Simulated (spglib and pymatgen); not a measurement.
# NaCaYCdF$_{8}$ structure problem

NaCaYCdF8: tetragonal, a = 5.5055 Å, b = 5.5055 Å, c = 10.9335 Å, α = 90.00°, β = 90.00°, γ = 90.00°.

**Question.** Give the spacings of the planes (110) and (1 1 -1) and the angle between them.

**Answer.** d(110) = 3.893 Å, d(1 1 -1) = 3.667 Å, angle between normals 19.6°; both lie in the zone [-1 1 0].

**Question.** Compute d for (3 -2 -1) and (313) and their interplanar angle.

**Answer.** d(3 -2 -1) = 1.512 Å, d(313) = 1.571 Å, angle between normals 60.7°; both lie in the zone [-5 -12 9].

**Question.** Give the spacings of the planes (-1 3 3) and (001) and the angle between them.

**Answer.** d(-1 3 3) = 1.571 Å, d(001) = 10.934 Å, angle between normals 64.5°; both lie in the zone [310].

Coordinates from mp-1221079 of the Materials Project (computed, not measured). (spglib and pymatgen; tolerance 0.01 Å.)
